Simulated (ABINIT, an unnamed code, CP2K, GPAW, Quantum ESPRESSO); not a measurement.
**One structure in several programs: La3PbC (P1, 5 atoms in the cell)**

Self-consistent single point.

```xyz
5
Lattice="5.2392 0.0000 0.0000 0.0000 5.2392 0.0000 0.0000 0.0000 5.2392" Properties=species:S:1:pos:R:3 pbc="T T T"
La     2.6159    -0.0086     2.5710
La    -0.0695     2.6560     2.6455
La     2.6523     2.6371     0.0110
Pb     0.0396     0.0058     0.0102
C      2.6204     2.5685     2.6211
```

All programs got the same cell, k-point mesh and kind of occupations (in the unnamed code's words: kpoints.mp_grid.grid = 3 3 3; scf.occupations.method = fermi_dirac; scf.occupations.width = 0.136 eV); potentials, basis and cutoffs are each program's usual ones.

```
code                                                                                             model  pressure (GPa)  largest force (eV/Å)       cutoff
----------------  ------------------------------------------------------------------------------------  --------------  --------------------  -----------
unnamed                                                            LDA (PW92), PAW files made with PBE           -4.10                 0.492       420 eV
Quantum ESPRESSO                                   LDA (PZ), GBRV 1.5 ultrasoft (LDA) pseudopotentials           -3.98                 0.507        40 Ry
ABINIT                                                              LDA (PW92), PAW (JTH v2.0 LDA PAW)           -3.99                 0.507        52 Ry
CP2K              LDA (Pade form), GPW, DZVP-MOLOPT-SR-GTH basis, GTH-PADE potentials (GTH_POTENTIALS)           -3.02                 0.584  grid 500 Ry
GPAW                                     LDA (Perdew-Wang 92), GPAW PAW datasets LDA (gpaw-data 1.0.1)               –                 0.504       950 eV
```

Size of the force on each atom (eV/Å): Sizes of forces hide their directions.

| code | La1 | La2 | La3 | Pb4 | C5 |
|---|---|---|---|---|---|
| unnamed code | 0.277 | 0.492 | 0.296 | 0.081 | 0.145 |
| Quantum ESPRESSO | 0.282 | 0.507 | 0.304 | 0.081 | 0.149 |
| ABINIT | 0.278 | 0.507 | 0.300 | 0.081 | 0.149 |
| CP2K | 0.317 | 0.584 | 0.346 | 0.077 | 0.152 |
| GPAW | 0.279 | 0.504 | 0.301 | 0.082 | 0.146 |

A dash marks a value that a program does not give, or that is left out as unsure.

The spread over the programs that give each value: pressure within 1.08 GPa; largest force within 0.092 eV/Å.

The starting cell comes from a database of computed structures (which also holds hypothetical and non-ambient phases and stackings), without a prior relaxation at this level. Its atoms were displaced at random from the sites of space group no. 221. On the unnamed code's run: Spin-orbit coupling is off. In the base run, with a pressure of about -4 GPa the cell is away from its equilibrium volume at this level. Without a gap this mesh is coarse (it stands for a supercell whose shortest vector is 16 Å).

Question: Why do the programs differ, and what cannot be compared?

Answer: Differences of this kind can come from the potentials, where these differ, and from what each basis and cutoff leave unconverged. The valence holds different numbers of electrons (unnamed code 51, Quantum ESPRESSO 51, ABINIT 51, CP2K 41, GPAW 51). The zero of total energies and Fermi levels follows the potentials and each program's conventions, so they are not compared here. CP2K uses small atom-centred bases, whose incompleteness enters pressures, forces and empty levels differently from a plane-wave cutoff. The unnamed code's pressure is given at a fixed set of plane waves, as the other plane-wave codes print theirs; with its correction for the finite basis it is -4.07 GPa. The pressure of GPAW is left out: its cutoff lies under the one at which its stress was checked. The same LDA comes in different parametrisations, which differ slightly. In the force vectors, CP2K (by 0.082) lies more than 0.08 eV/Å from the median of the plane-wave programs.

The shared mesh is coarse (it stands for a supercell whose shortest vector is 16 Å), so the values are not converged in it.

Left out of this page: Elk and FLEUR (not drawn, or without a comparable value).

Keys are those of the unnamed code.
